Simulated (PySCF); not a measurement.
Gas-phase reaction: In(CH₃)₃ + 2 C₃H₅ (allyl) = InCH₃ + 2 C₄H₈ (isobutene)

Method: PySCF energies plus ideal-gas RRHO corrections (1 bar). S°(298 K) at PBE0/def2-TZVP differs from the NASA 1993 table for C₃H₅ (allyl) (-17 J/mol/K); whether the harmonic model or the table's entry is off was not settled. † marks an energy on the PBE0/def2-TZVP geometry and frequencies; other levels use their own. MP2 freezes the core. Open shells (unrestricted): C₃H₅ (allyl) (multiplicity 2); the rest are closed-shell singlets. B3LYP is the form with VWN-RPA correlation. In: scalar-relativistic def2 core potential, no spin-orbit coupling. Methyl groups turn as free rotors in In(CH₃)₃. InCH₃: computed as isolated molecules; such fragments, hydroxides, amides, oligomers or adducts are transient or little studied in the gas. MP2 isn't extrapolated to the basis-set limit; its ΔH°(298 K) is -353.9 kJ in def2-SVP and -341.7 kJ in def2-TZVPP. The harmonic model lacks anharmonicity and excited electronic states, which grow with temperature; levels with a mode under 35 cm⁻¹ are left out. Internal rotation in C₄H₈ (isobutene) is treated as a harmonic vibration of one conformer, which makes the entropy rough. Soft modes under 120 cm⁻¹ make the harmonic entropy rough for In(CH₃)₃. Warning, spin contamination: C₃H₅ (allyl) (HF/def2-TZVP†, MP2/def2-TZVPP†).

```json
[
 {"level": "B3LYP/def2-TZVP†", "ΔE electronic, kJ": "-296", "ΔH°(298 K), kJ": "-269", "ΔS°(298 K), J/K": "-48", "ΔG°(1000 K), kJ": "-216"},
 {"level": "HF/def2-TZVP†", "ΔE electronic, kJ": "-191", "ΔH°(298 K), kJ": "-164", "ΔS°(298 K), J/K": "-48", "ΔG°(1000 K), kJ": "-110"},
 {"level": "MP2/def2-TZVPP†", "ΔE electronic, kJ": "-369", "ΔH°(298 K), kJ": "-342", "ΔS°(298 K), J/K": "-48", "ΔG°(1000 K), kJ": "-288"},
 {"level": "PBE/def2-TZVP†", "ΔE electronic, kJ": "-300", "ΔH°(298 K), kJ": "-273", "ΔS°(298 K), J/K": "-48", "ΔG°(1000 K), kJ": "-219"},
 {"level": "PBE0/def2-SVP†", "ΔE electronic, kJ": "-318", "ΔH°(298 K), kJ": "-291", "ΔS°(298 K), J/K": "-48", "ΔG°(1000 K), kJ": "-237"},
 {"level": "PBE0/def2-TZVP", "ΔE electronic, kJ": "-296", "ΔH°(298 K), kJ": "-269", "ΔS°(298 K), J/K": "-48", "ΔG°(1000 K), kJ": "-215"},
 {"level": "r2SCAN/def2-TZVP†", "ΔE electronic, kJ": "-262", "ΔH°(298 K), kJ": "-235", "ΔS°(298 K), J/K": "-48", "ΔG°(1000 K), kJ": "-181"},
 {"level": "LDA/def2-TZVP†", "ΔE electronic, kJ": "-347", "ΔH°(298 K), kJ": "-320", "ΔS°(298 K), J/K": "-48", "ΔG°(1000 K), kJ": "-266"}
]
```
ΔH° is lowest at MP2/def2-TZVPP† and highest at HF/def2-TZVP†. No reference value is set beside these.
